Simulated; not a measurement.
Worked example: self-consistent single point of CrI3 (R-3, 8 atoms in the cell) in the unnamed code

Method: PBE (plane waves, PAW; the unnamed code).

Input as run:

Input for the unnamed code:
```yaml
crystal:
  lattice:
    - [3.285324, 1.896783, 6.042820]
    - [-3.285324, 1.896783, 6.042820]
    - [0.000000, -3.793565, 6.042820]
  atoms:
    - { symbol: Cr, position: [0.333330, 0.333330, 0.333330], spin: 3.0 }
    - { symbol: Cr, position: [0.666670, 0.666670, 0.666670], spin: 3.0 }
    - { symbol: I, position: [0.088000, 0.755000, 0.421000] }
    - { symbol: I, position: [0.421000, 0.088000, 0.755000] }
    - { symbol: I, position: [0.755000, 0.421000, 0.088000] }
    - { symbol: I, position: [0.912000, 0.245000, 0.579000] }
    - { symbol: I, position: [0.579000, 0.912000, 0.245000] }
    - { symbol: I, position: [0.245000, 0.579000, 0.912000] }
kpoints:
  mp_grid: { grid: [3, 3, 3] }
hamiltonian:
  xc: pbe
  pseudopotentials: { kind: paw }
magnetization:
  spin_polarized: true
scf:
  occupations: { method: methfessel_paxton, width: 0.136 eV }
output:
  forces: true
  eigenvalues: true
  stress: true
```

Output (repeated stretches shortened):

```
WARN basis.ecutwfc = 420 eV, the default
WARN dft: RAYON_NUM_THREADS=1 ignored (pool sized by the plan → 1); use --threads N
Pseudopotentials: kind: paw
Pseudopotential: Cr, paw, valence charge 14
Pseudopotential: I, paw, valence charge 17
Crystal: 8 atoms, lattice volume = 225.937 Å³
Basis set: ecut = 420 eV, 4377 PW (Γ), exchange–correlation on 96×96×96 points (8 copies of the dense FFT grid, shifted against one another)
Bands: 82, of which v1, the nominal top of the filled ones, is band 65 counted from 1 (64 counted from 0)
Symmetry: 6 space group operations
Space group: R-3 (ITA 148), of the structure as read, at distance tolerance 6.1e-5 Å
Magnetic group: BNS 148.17 (UNI 1247), of the structure as read, at distance tolerance 6.1e-5 Å
k-points: 6 of 27
Initial density: superposition of atomic densities (chi_scale 0.1, normalization cell, long waves kept (reshape's long-wave potential 0.05 eV rms))
Starting moments: Σ|m| = 6 μB on 2 of 8 sites
Initial wavefunctions: pseudopotential atomic-orbital guess
Eigensolver: davidson
Functional: x = pbe(κ = 0.804, μ = 0.2195149727645171), c = pbe(β = 0.06672455060314922)
SCF iter   1: F=—  HF=-51837.573692 eV  |F-HF|=—  |Δ(HF+E_count)|=         —  Δρ=3.82e-2 (↑3.82e-2 ↓1.81e-2)  dr2=1.42e1  dr2_m=7.97e-1  M=6.060 μB ∫|m|=7.000 μB  β_m=0.30  ethr=3.10e-3  ⟨swp⟩=7.2  Hψ=3928  notcnv=0  defer=30
Mixer restart at iter 1: flushing history
all-band conjugate gradients solve this SCF's bands
preconditioner: auto → Resta (q_TF=auto, 2.488 Å⁻¹)
spin=Collinear: Resta preconditioning applied to the charge; magnetization (m = ρ↑ − ρ↓) channel mixes plain (no charge-response kernel on spin).
SCF iter   2: F=—  HF=-51835.771488 eV  |F-HF|=—  |Δ(HF+E_count)|=    1.80e0  Δρ=1.71e-2 (↑1.71e-2 ↓1.52e-2)  dr2=3.37e0  dr2_m=2.65e-1  M=6.007 μB ∫|m|=6.931 μB  β_m=0.41  ethr=3.10e-3  ⟨swp⟩=3.0  Hψ=1384  notcnv=0  defer=96
SCF iter   3: F=—  HF=-51835.079870 eV  |F-HF|=—  |Δ(HF+E_count)|=   6.92e-1  Δρ=8.67e-3 (↑8.41e-3 ↓8.67e-3)  dr2=3.77e-1  dr2_m=9.35e-2  M=6.001 μB ∫|m|=7.025 μB  β_m=0.52  ethr=2.59e-3  ⟨swp⟩=2.6  Hψ=1320  notcnv=0  defer=99
SCF iter   4: F=—  HF=-51835.166141 eV  |F-HF|=—  |Δ(HF+E_count)|=   8.63e-2  Δρ=3.45e-3 (↑2.60e-3 ↓3.45e-3)  dr2=8.58e-2  dr2_m=5.87e-3  M=6.000 μB ∫|m|=7.055 μB  β_m=0.70  ethr=2.90e-4  ⟨swp⟩=2.0  Hψ=1373  notcnv=0  defer=99
SCF iter   5: F=—  HF=-51835.195921 eV  |F-HF|=—  |Δ(HF+E_count)|=   2.98e-2  Δρ=6.55e-4 (↑6.55e-4 ↓5.33e-4)  dr2=1.69e-3  dr2_m=3.12e-4  M=6.000 μB ∫|m|=7.065 μB  β_m=0.77  ethr=6.60e-5  ⟨swp⟩=2.0  Hψ=1250  notcnv=0  defer=99
SCF iter   6: F=—  HF=-51835.196836 eV  |F-HF|=—  |Δ(HF+E_count)|=   9.15e-4  Δρ=5.58e-4 (↑5.58e-4 ↓2.88e-4)  dr2=2.03e-3  dr2_m=4.64e-5  M=6.000 μB ∫|m|=7.070 μB  β_m=0.89  ethr=1.30e-6  ⟨swp⟩=2.0  Hψ=1816  notcnv=0  defer=99
SCF iter   7: F=—  HF=-51835.197175 eV  |F-HF|=—  |Δ(HF+E_count)|=   3.40e-4  Δρ=8.54e-5 (↑8.54e-5 ↓4.46e-5)  dr2=4.71e-5  dr2_m=2.08e-6  M=6.000 μB ∫|m|=7.065 μB  β_m=0.94  ethr=1.30e-6  ⟨swp⟩=2.0  Hψ=1301  notcnv=0  defer=99
SCF iter   8: F=—  HF=-51835.197209 eV  |F-HF|=—  |Δ(HF+E_count)|=   3.40e-5  Δρ=3.25e-5 (↑3.25e-5 ↓1.93e-5)  dr2=6.00e-6  dr2_m=1.36e-7  M=6.000 μB ∫|m|=7.065 μB  β_m=0.97  ethr=3.62e-8  ⟨swp⟩=2.0  Hψ=1302  notcnv=0  defer=99
SCF iter   9: F=—  HF=-51835.197143 eV  |F-HF|=—  |Δ(HF+E_count)|=         —  Δρ=1.43e-5 (↑1.43e-5 ↓6.82e-6)  dr2=4.07e-7  dr2_m=1.61e-7  M=6.000 μB ∫|m|=7.064 μB  β_m=0.97  ethr=4.61e-9  ⟨swp⟩=2.9  Hψ=1762  notcnv=0  defer=99
Mixer restart at iter 9: flushing history
iteration 9: the input's own smearing fills from here on; a Gaussian of 0.136 eV has filled iterations ahead of it
SCF iter  10: F=—  HF=-51835.197144 eV  |F-HF|=—  |Δ(HF+E_count)|=   3.30e-7  S|Δr|=    0.00e0  Δρ=1.30e-5 (↑1.30e-5 ↓9.71e-6)  dr2=1.60e-6  dr2_m=7.98e-9  M=6.000 μB ∫|m|=7.064 μB  β_m=0.97  ethr=3.13e-10  ⟨swp⟩=2.0  Hψ=1663  notcnv=0  defer=99
SCF iter  11: F=—  HF=-51835.197144 eV  |F-HF|=—  |Δ(HF+E_count)|=   6.38e-8  S|Δr|=    0.00e0  Δρ=1.82e-5 (↑1.82e-5 ↓7.23e-6)  dr2=1.94e-6  dr2_m=6.42e-8  M=6.000 μB ∫|m|=7.064 μB  β_m=0.70  ethr=3.13e-10  ⟨swp⟩=2.1  Hψ=1669  notcnv=0  defer=99
SCF iter  12: F=—  HF=-51835.197144 eV  |F-HF|=—  |Δ(HF+E_count)|=   1.92e-7  S|Δr|=    0.00e0  Δρ=4.95e-6 (↑4.95e-6 ↓1.55e-6)  dr2=1.23e-7  dr2_m=6.50e-9  M=6.000 μB ∫|m|=7.064 μB  β_m=0.82  ethr=3.13e-10  ⟨swp⟩=2.0  Hψ=1261  notcnv=0  defer=99
SCF iter  13: F=-51835.197144 eV  HF=-51835.197144 eV  |F-HF|=9.39e-10  |Δ(HF+E_count)|=   2.42e-9  S|Δr|=    0.00e0  Δρ=8.18e-7 (↑8.18e-7 ↓3.11e-7)  dr2=3.46e-9  dr2_m=1.82e-10  M=6.000 μB ∫|m|=7.064 μB  ethr=7.69e-11  ⟨swp⟩=14.5  Hψ=4657  notcnv=0
SCF 1 converged in 13 iterations: F = -51835.197144 eV  dr2 = 3.46e-9
Stability not checked (fill_not_monotonic)
SCF converged after 13 iterations
Magnetization: 5.9995 μB (67.9998 up, 62.0002 down)
Absolute magnetization: 7.0681 μB (∫|ρ↑−ρ↓|, with the PAW one-centre terms)
Spin contamination: 0.2181 ħ² per cell (⟨S²⟩ above its minimum at these occupations)
Per-site moments (μB) at R_I (Å): [(2.9256517489288267, 1.1180691687252633), (2.9256517489288267, 1.1180691687252635), (-0.04901354949493471, 1.1180691687252637), (-0.04901354949493501, 1.1180691687252635), (-0.049013549494935194, [...]
Free energy (F): -51835.197144 eV
Harris-Foulkes:  -51835.197144 eV  (|F-HF|=9.39e-10)
Internal energy: -51835.197644 eV  (E = F + TS)
E sigma→0 (E₀):  -51835.197269 eV
Entropy (-TS):   0.000501 eV (0.063 meV/atom)
Fermi energy:    9.871041 eV
Step filling:    the computed levels leave a gap of 0.5455 eV = 4.0 smearing widths
--- Per-component energies (eV) ---
  E_band       = -2516.428002
  E_kinetic    = 1822.247096
  E_local      = -14285.527605  (includes V_loc(G=0)·N_el)
  E_nonlocal   = -379.898950
  E_hartree    = 7218.293469
  E_xc         = -1047.750447
  E_vxc        = -1127.989764  (∫ρ·V_xc dr)
  E_paw        = -31291.443520  (= ΣΔE_a)
  E_vpaw       = -2981.848496  (= ΣTr[D̂ρ^β])
  E_aug_tail   = 0.000660  (compensation charges beyond the density's cutoff)
  E_ewald      = -13871.118348
  E_smearing   = 0.000501  (= −TS)
  E_closure    = 0.000000  (closes the sum)
  Σ components = -51835.197144   (vs F -51835.197144, Δ=0.00e0)
--- Forces (eV/Å), atoms counted from 1 ---
  atom   1  Cr    -0.00000000     0.00000000     0.01013558
  atom   2  Cr     0.00000000    -0.00000000    -0.01013558
  atom   3  I      0.05422092    -0.23771848    -0.62535226
  atom   4  I      0.17875977     0.16581591    -0.62535228
  atom   5  I     -0.23298069     0.07190253    -0.62535227
  atom   6  I     -0.05422092     0.23771848     0.62535226
  atom   7  I     -0.17875977    -0.16581591     0.62535228
  atom   8  I      0.23298069    -0.07190253     0.62535227
  max |Σ_I F_I| component: 8.33e-17 eV/Å
--- Stress (GPa, compression-positive) ---
        5.352171      -0.000000       0.000000
        0.000000       5.352171      -0.000000
       -0.000000      -0.000000       4.884315
  P = ⅓ Tr σ = 5.1962 GPa (51.962 kbar)
  The stress holds the Pulay correction. Without it, at fixed plane waves, as pw.x and ABINIT print it: P = 5.1684 GPa
--- Band table (eV; the first three rows and the last of 12) ---
  k-point 0 ↑: bands = ["-63.3236", "-63.3232", "-35.4620", "-35.4574", "-35.4574", "-35.4543", "-35.4543", "-35.4497", "-35.4445", "-35.4445", "-35.4445", "-35.4444", "-35.4435", "-35.4435", "-35.3572", "-35.3572", "-35.3570", "-35.3570", [...]
  k-point 1 ↑: bands = ["-63.3235", "-63.3233", "-35.4614", "-35.4592", "-35.4579", "-35.4535", "-35.4529", "-35.4504", "-35.4451", "-35.4446", "-35.4444", "-35.4438", "-35.4436", "-35.4434", "-35.3576", "-35.3576", "-35.3572", "-35.3568", [...]
  k-point 2 ↑: bands = ["-63.3235", "-63.3233", "-35.4611", "-35.4591", "-35.4586", "-35.4531", "-35.4528", "-35.4507", "-35.4451", "-35.4447", "-35.4444", "-35.4439", "-35.4435", "-35.4434", "-35.3579", "-35.3573", "-35.3572", "-35.3570", [...]
  k-point 5 ↓: bands = ["-60.2865", "-60.2863", "-35.4709", "-35.4701", "-35.4697", "-35.4689", "-35.4679", "-35.4675", "-35.4649", "-35.4647", "-35.4646", "-35.4637", "-35.4635", "-35.4634", "-35.3644", "-35.3640", "-35.3634", "-35.3633", [...]
```

The run converged in 13 iterations.

The starting cell was generated: these elements placed on a structure prototype, without a prior relaxation; it need not be a known phase or ordering of this composition. Spin-orbit coupling is off. The magnetic order is the one reached from the typed start; others were not searched systematically. With a pressure of about 5 GPa the cell is away from its equilibrium volume at this level. The unnamed code's pressure includes its estimate of the finite-basis (Pulay) stress.
